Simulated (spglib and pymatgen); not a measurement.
LaZn$_{4}$: a form to analyse

Here is the system:

```
CELL_PARAMETERS angstrom
      3.13971    -5.09706     0.00000
      3.13971     5.09706     0.00000
      0.00000     0.00000     6.05112
ATOMIC_POSITIONS crystal
  La 0.26583 0.73417 0.75000
  La 0.73417 0.26583 0.25000
  Zn 0.21881 0.21881 0.50000
  Zn 0.78119 0.78119 0.50000
  Zn 0.78119 0.78119 0.00000
  Zn 0.21881 0.21881 0.00000
  Zn 0.85313 0.14687 0.75000
  Zn 0.14687 0.85313 0.25000
  Zn 0.61030 0.38970 0.75000
  Zn 0.38970 0.61030 0.25000
```

**Question.** What is the symmetry of this crystal? Give space group, standard cell and sites.

**Answer.** Orthorhombic, point group mmm, Pearson symbol oS20; the primitive cell holds 10 atoms. Sites, in one of the equivalent choices of origin:

Space group Cmcm (No. 63); a = 6.279 Å, b = 10.194 Å, c = 6.051 Å, α = β = γ = 90.00°

```
atom  site  symmetry       x       y       z
----  ----  --------  ------  ------  ------
La      4c       m2m  0.0000  0.2658  0.2500
Zn      8e       2..  0.2188  0.0000  0.0000
Zn      4c       m2m  0.0000  0.1469  0.7500
Zn      4c       m2m  0.0000  0.6103  0.2500
```

The structure is the DFT-relaxed one (GGA, GGA+U or r2SCAN) of Materials Project entry mp-861620. Analysis: spglib and pymatgen, 0.01 Å.
